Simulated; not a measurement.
## S on Pt(111): change of the work function

Aim: the work function of Pt(111) at several coverages of S (fcc site), and the dipole that each adsorbate carries.

Method: plane-wave DFT, PBE, built-in PAW (set soft_1); PAW set soft_1.

Most raw output is cut from this account.

**1. The structure**

The cell holds 4 atoms: 4 Pt. Cell: a = 2.772 Å, b = 2.772 Å, c = 24.790 Å, α = 90.0°, β = 90.0°, γ = 60.0°. Vacuum lies along c.

**2. The clean slab**

The bare slab comes first, as the zero from which every change is counted. The two lowest layers are held at bulk places and the upper ones relax. The dipole correction removes the false field that a one-sided slab makes across the periodic vacuum, so each face gets a flat vacuum level of its own.

The input, input.yaml:

```yaml
crystal:
  lattice:
    - [2.7718585823, 0.0, 0.0]
    - [1.3859292911, 2.4004999479, 0.0]
    - [0.0, 0.0, 24.7896391657]
  atoms:
    - { symbol: Pt, position: [0.0, 0.0, 0.3630549013] }
    - { symbol: Pt, position: [0.3333333333, 0.3333333333, 0.4543516338] }
    - { symbol: Pt, position: [0.6666666667, 0.6666666667, 0.5456483662] }
    - { symbol: Pt, position: [0.0, 0.0, 0.6369450987] }
kpoints:
  mp_grid: { grid: [12, 12, 1] }
hamiltonian:
  xc: pbe
  pseudopotentials: { kind: paw, paw: { folder: soft_1 } }
scf:
  occupations: { method: fermi_dirac, width: 0.1 }
  convergence: { dr2_threshold: 1.0e-08 }
efield:
  axis: 3
  dipole_correction: true
  ramp_position: 0.97
  ramp_width: 0.06
relax:
  f_tol: 0.02
  max_steps: 60
  constraints: [{ sites: [0, 1] }]
output:
  write_potential: true
  write_density: true
  volumetric_format: npy
```

On the command line:

```
$ dft run input.yaml --threads 4 --pin off --max-ram 16384MiB --backend cpu --events-out ev --progress --plain --runs-dir out
```

It took 18 s on 4 threads of Arm Neoverse V1, shared host; peak memory 0.48 GiB; 68 s of CPU time.

The steps of the relaxation:

```
step  energy less that of the first step (eV)  largest force component (eV/Å)
   1                                   0.0000                          0.4865
   2                                  -0.0111                          0.3318
   3                                  -0.0222                          0.0715
   4                                  -0.0226                          0.0003
```

Forces are held to the 6 operations that the run works with; a distortion that breaks them can't arise in this run.

The atoms that moved most (Å):

```
atom     dx     dy     dz  length
 Pt4  0.000  0.000  0.115   0.115
 Pt3  0.000  0.000  0.043   0.043
```

The relaxed structure:

```xyz
4
Lattice="2.7719 0.0000 0.0000 1.3859 2.4005 0.0000 0.0000 0.0000 24.7896" Properties=species:S:1:pos:R:3
Pt    0.0000    0.0000    9.0000
Pt    1.3859    0.8002   11.2632
Pt    2.7719    1.6003   13.5697
Pt    0.0000    0.0000   15.9049
```

This step gave:

* energy at zero smearing: -50097.6712 eV
* work function, upper face: 5.704 eV
* work function, lower face: 5.672 eV
* dipole along the normal: -0.001156 e·Å
* step between the vacuum levels: 0.03144 eV

Running mean over 2.263 Å of the planar mean; the ramp of the sawtooth is left out. Table of electron's electrostatic potential energy less the Fermi level by z:

```
z (Å)  electron's electrostatic potential energy less the Fermi level (eV)
  3.5                                                                 5.67
  4.0                                                                 5.67
  4.5                                                                 5.67
  5.0                                                                 5.67
  5.5                                                                 5.66
  6.0                                                                 5.61
  6.5                                                                 5.42
  7.0                                                                 4.60
  7.5                                                                 1.17
  8.0                                                                -4.87
  8.5                                                                -9.84
  9.0                                                                -11.5
  9.5                                                                -11.8
 10.0                                                                -12.0
 10.5                                                                -12.0
 11.0                                                                -12.1
 11.5                                                                -12.0
 12.0                                                                -11.7
 12.5                                                                -11.6
 13.0                                                                -11.8
 13.5                                                                -12.0
 14.0                                                                -11.7
 14.5                                                                -11.1
 15.0                                                                -11.1
 15.5                                                                -11.4
 16.0                                                                -11.2
 16.5                                                                -9.08
 17.0                                                                -3.62
 17.5                                                                 2.17
 18.0                                                                 4.90
 18.5                                                                 5.52
 19.0                                                                 5.66
 19.5                                                                 5.69
 20.0                                                                 5.70
 20.5                                                                 5.70
 21.0                                                                 5.70
 21.5                                                                 5.70
```

The relaxation took 4 steps and lowered the energy by 0.023 eV; the largest force on the free atoms ends at 3.4e-4 eV/Å.

The work function of the upper face is 5.70 eV.

**3. Adsorbate added, k-mesh 4×4×1, coverage 0.111 ML**

System of this step: Pt36S (S/Pt(111)). The cell holds 37 atoms: 36 Pt and 1 S. Cell: a = 8.316 Å, b = 8.316 Å, c = 26.802 Å, α = 90.0°, β = 90.0°, γ = 60.0°. Vacuum lies along c.

The clean slab as it ended is repeated in the plane and the adsorbate is set on one face; the cell's size fixes the coverage, and the k-mesh shrinks with it to keep the sampling density about even. Adsorbate and upper layers relax, since the dipole depends on the height.

The input, input.yaml:

```yaml
crystal:
  lattice:
    - [8.3155757468, 1.0e-10, 0.0]
    - [4.1577878733, 7.2014998438, 0.0]
    - [0.0, 0.0, 26.8024735154]
  atoms:
    - { symbol: Pt, position: [0.0, 0.0, 0.3357899037] }
    - { symbol: Pt, position: [0.1111111111, 0.1111111111, 0.4202303586] }
    - { symbol: Pt, position: [0.2222222222, 0.2222222222, 0.5062851027] }
    - { symbol: Pt, position: [0.0, 0.0, 0.5934120285] }
    - { symbol: Pt, position: [0.0, 0.3333333333, 0.3357899037] }
    - { symbol: Pt, position: [0.1111111111, 0.4444444444, 0.4202303586] }
    - { symbol: Pt, position: [0.2222222222, 0.5555555556, 0.5062851027] }
    - { symbol: Pt, position: [0.0, 0.3333333333, 0.5934120285] }
    - { symbol: Pt, position: [0.0, 0.6666666667, 0.3357899037] }
    - { symbol: Pt, position: [0.1111111111, 0.7777777778, 0.4202303586] }
    - { symbol: Pt, position: [0.2222222222, 0.8888888889, 0.5062851027] }
    - { symbol: Pt, position: [0.0, 0.6666666667, 0.5934120285] }
    - { symbol: Pt, position: [0.3333333333, 0.0, 0.3357899037] }
    - { symbol: Pt, position: [0.4444444444, 0.1111111111, 0.4202303586] }
    - { symbol: Pt, position: [0.5555555556, 0.2222222222, 0.5062851027] }
    - { symbol: Pt, position: [0.3333333333, 0.0, 0.5934120285] }
    - { symbol: Pt, position: [0.3333333333, 0.3333333333, 0.3357899037] }
    - { symbol: Pt, position: [0.4444444444, 0.4444444444, 0.4202303586] }
    - { symbol: Pt, position: [0.5555555556, 0.5555555556, 0.5062851027] }
    - { symbol: Pt, position: [0.3333333333, 0.3333333333, 0.5934120285] }
    - { symbol: Pt, position: [0.3333333333, 0.6666666667, 0.3357899037] }
    - { symbol: Pt, position: [0.4444444444, 0.7777777778, 0.4202303586] }
    - { symbol: Pt, position: [0.5555555556, 0.8888888889, 0.5062851027] }
    - { symbol: Pt, position: [0.3333333333, 0.6666666667, 0.5934120285] }
    - { symbol: Pt, position: [0.6666666667, 0.0, 0.3357899037] }
    - { symbol: Pt, position: [0.7777777778, 0.1111111111, 0.4202303586] }
    - { symbol: Pt, position: [0.8888888889, 0.2222222222, 0.5062851027] }
    - { symbol: Pt, position: [0.6666666667, 0.0, 0.5934120285] }
    - { symbol: Pt, position: [0.6666666667, 0.3333333333, 0.3357899037] }
    - { symbol: Pt, position: [0.7777777778, 0.4444444444, 0.4202303586] }
    - { symbol: Pt, position: [0.8888888889, 0.5555555556, 0.5062851027] }
    - { symbol: Pt, position: [0.6666666667, 0.3333333333, 0.5934120285] }
    - { symbol: Pt, position: [0.6666666667, 0.6666666667, 0.3357899037] }
    - { symbol: Pt, position: [0.7777777778, 0.7777777778, 0.4202303586] }
    - { symbol: Pt, position: [0.8888888889, 0.8888888889, 0.5062851027] }
    - { symbol: Pt, position: [0.6666666667, 0.6666666667, 0.5934120285] }
    - { symbol: S, position: [0.1111111111, 0.1111111111, 0.6642100963] }
kpoints:
  mp_grid: { grid: [4, 4, 1] }
hamiltonian:
  xc: pbe
  pseudopotentials: { kind: paw, paw: { folder: soft_1 } }
scf:
  occupations: { method: fermi_dirac, width: 0.1 }
  convergence: { dr2_threshold: 1.0e-08 }
efield:
  axis: 3
  dipole_correction: true
  ramp_position: 0.97
  ramp_width: 0.06
relax:
  f_tol: 0.02
  max_steps: 60
  constraints:
    - { sites: [0, 1, 4, 5, 8, 9, 12, 13, 16, 17, 20, 21, 24, 25, 28, 29, 32, 33] }
output:
  write_potential: true
  write_density: true
  volumetric_format: npy
```

It took 13 min on 4 threads; peak memory 10 GiB; 39 min of CPU time.

Step by step:

```
step  energy less that of the first step (eV)  largest force component (eV/Å)
   1                                   0.0000                          2.6421
   2                                  -0.5542                          1.4855
   3                                  -0.6149                          1.2330
   4                                  -0.6711                          0.0250
   5                                  -0.6714                          0.0079
```

The run keeps the 6 symmetry operations that it works with, so distortions that break them were not tested.

The atoms that moved most (Å):

| atom | dx | dy | dz | length |
| --- | --- | --- | --- | --- |
| S37 | 0.000 | 0.000 | -0.301 | 0.301 |
| Pt16 | 0.080 | -0.046 | 0.086 | 0.127 |
| Pt4 | -0.080 | -0.046 | 0.086 | 0.127 |
| Pt8 | 0.000 | 0.093 | 0.086 | 0.127 |
| Pt35 | 0.014 | 0.008 | 0.029 | 0.033 |
| Pt31 | 0.000 | -0.016 | 0.029 | 0.033 |
| Pt23 | -0.014 | 0.008 | 0.029 | 0.033 |
| Pt20 | 0.026 | 0.015 | -0.009 | 0.032 |

Final coordinates:

```xyz
37
Lattice="8.3156 0.0000 0.0000 4.1578 7.2015 0.0000 0.0000 0.0000 26.8025" Properties=species:S:1:pos:R:3
Pt    0.0000    0.0000    9.0000
Pt    1.3859    0.8002   11.2632
Pt    2.7685    1.5984   13.5837
Pt   -0.0802   -0.0463   15.9913
Pt    1.3859    2.4005    9.0000
Pt    2.7719    3.2007   11.2632
Pt    4.1556    4.0021   13.5606
Pt    1.3859    2.4931   15.9913
Pt    2.7719    4.8010    9.0000
Pt    4.1578    5.6012   11.2632
Pt    5.5437    6.4052   13.5837
Pt    2.7727    4.8005   15.9208
Pt    2.7719    0.0000    9.0000
Pt    4.1578    0.8002   11.2632
Pt    5.5437    1.5978   13.5606
Pt    2.8520   -0.0463   15.9913
Pt    4.1578    2.4005    9.0000
Pt    5.5437    3.2007   11.2632
Pt    6.9319    4.0021   13.5606
Pt    4.1839    2.4156   15.8956
Pt    5.5437    4.8010    9.0000
Pt    6.9296    5.6012   11.2632
Pt    8.3021    6.4091   13.5985
Pt    5.5437    4.7708   15.8956
Pt    5.5437    0.0000    9.0000
Pt    6.9296    0.8002   11.2632
Pt    8.3189    1.5984   13.5837
Pt    5.5437    0.0009   15.9208
Pt    6.9296    2.4005    9.0000
Pt    8.3156    3.2007   11.2632
Pt    9.7015    3.9852   13.5985
Pt    6.9035    2.4156   15.8956
Pt    8.3156    4.8010    9.0000
Pt    9.7015    5.6012   11.2632
Pt   11.1010    6.4091   13.5985
Pt    8.3148    4.8005   15.9208
S     1.3859    0.8002   17.5012
```

Numbers from this step:

```
energy at zero smearing        : -451782.9228 eV
work function, upper face      : 5.405 eV
work function, lower face      : 5.676 eV
dipole along the normal        : 0.08985 e·Å
step between the vacuum levels : -0.2715 eV
```

Running mean over 2.263 Å of the planar mean; the ramp of the sawtooth is left out. The electron's electrostatic potential energy less the Fermi level by z:

z (Å), electron's electrostatic potential energy less the Fermi level (eV) and a bar from the least value:
```
      3.5        5.7 ##############################
      4.0        5.7 ##############################
      4.5        5.7 ##############################
      5.0        5.7 ##############################
      5.5        5.7 ##############################
      6.0        5.6 ##############################
      6.5        5.4 ##############################
      7.0        4.6 ############################
      7.5        1.2 ######################
      8.0       -4.9 ############
      8.5       -9.9 ####
      9.0      -11.5 #
      9.5      -11.8 
     10.0      -11.9 
     10.5      -12.0 
     11.0      -12.1 
     11.5      -12.0 
     12.0      -11.6 #
     12.5      -11.4 #
     13.0      -11.7 #
     13.5      -11.9 
     14.0      -11.6 #
     14.5      -11.0 ##
     15.0      -11.0 ##
     15.5      -11.5 #
     16.0      -11.7 #
     16.5      -10.2 ###
     17.0       -5.2 ############
     17.5        0.5 #####################
     18.0        3.6 ##########################
     18.5        4.5 ############################
     19.0        5.1 #############################
     19.5        5.3 #############################
     20.0        5.4 ##############################
     20.5        5.4 ##############################
     21.0        5.4 ##############################
     21.5        5.4 ##############################
     22.0        5.4 ##############################
     22.5        5.4 ##############################
     23.0        5.4 ##############################
     23.5        5.4 ##############################
```

The relaxation took 5 steps and lowered the energy by 0.67 eV; the largest force on the free atoms ends at 0.0079 eV/Å.

The covered face has 5.40 eV, -0.30 eV against the clean one; the bare back face has moved by +0.00 eV, a measure of how thin the slab is.

[end of part 1 of 2]

[Logs are printed without paths, hosts, clocks, repeated set-up lines and the standing remarks that a program may print on its own settings, such as how far it seeks lower states.]

[Hosts, paths, dates, database ids (printed as entryN), source tags and the programs' standing remarks are cut or masked in the printed files.]

[Maps of the electrostatic potential energy from the program leave out the sawtooth potential of an applied field or a dipole correction, so their vacuum need not be flat; planar profiles and work functions include it.]
